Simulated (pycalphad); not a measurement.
An equivalent pycalphad script:

```python
from pycalphad import Database, equilibrium, calculate, variables as v
import numpy as np
db = Database('COST507.tdb')
comps = ['AL', 'TI', 'VA']
phases = ['AL11TI5', 'AL2TI', 'AL3M_D022', 'ALM_D019', 'ALTI', 'BCC_A2', 'FCC_A1', 'HCP_A3', 'LIQUID']
eq = equilibrium(db, comps, phases, {v.X('TI'): 0.1348, v.T: np.arange(2600, 499, -75), v.P: 101325, v.N: 1}, output=['HM', 'SM'])
```

Computed with pycalphad from the COST 507 light-alloy database (1999), at 1 atm. The database dates from 1999; later assessments differ in places, in temperatures and in the compounds included. Phase fractions are per mole of atoms. Diffusion is slow at the low end, where real alloys seldom reach equilibrium.

Results at three of the temperatures:

```
T = 1175.00 K, P = 101325 Pa, N = 1 mol of atoms
G = -68667 J/mol, H = 11744 J/mol, S = 68.43 J/(mol K)  (SER reference)
chemical potentials (J/mol): Al -56092, Ti -149373
phase             fraction      x(Al)      x(Ti)
AL3M_D022           0.5249     0.7500     0.2500
LIQUID              0.4751     0.9925     0.0075
```

```
T = 1100.00 K, P = 101325 Pa, N = 1 mol of atoms
G = -63618 J/mol, H = 9174 J/mol, S = 66.17 J/(mol K)  (SER reference)
chemical potentials (J/mol): Al -50227, Ti -149569
phase             fraction      x(Al)      x(Ti)
AL3M_D022           0.5318     0.7500     0.2500
LIQUID              0.4682     0.9960     0.0040
```

```
T = 800.00 K, P = 101325 Pa, N = 1 mol of atoms
G = -45980 J/mol, H = -5557 J/mol, S = 50.53 J/(mol K)  (SER reference)
chemical potentials (J/mol): Al -30195, Ti -147297
phase             fraction      x(Al)      x(Ti)
AL3M_D022           0.5332     0.7500     0.2500
FCC_A1              0.4668     0.9968     0.0032
```

Changes of the phase set, refined by bisection:

```csv
T (K),phases above,phases below
1577.3,LIQUID,AL3M_D022 + LIQUID
938.0,AL3M_D022 + LIQUID,AL3M_D022 + FCC_A1
```

Database names, with the compositions (at.%) that they take in these runs: AL3M_D022: Al 75 Ti 25. FCC_A1 is fcc.
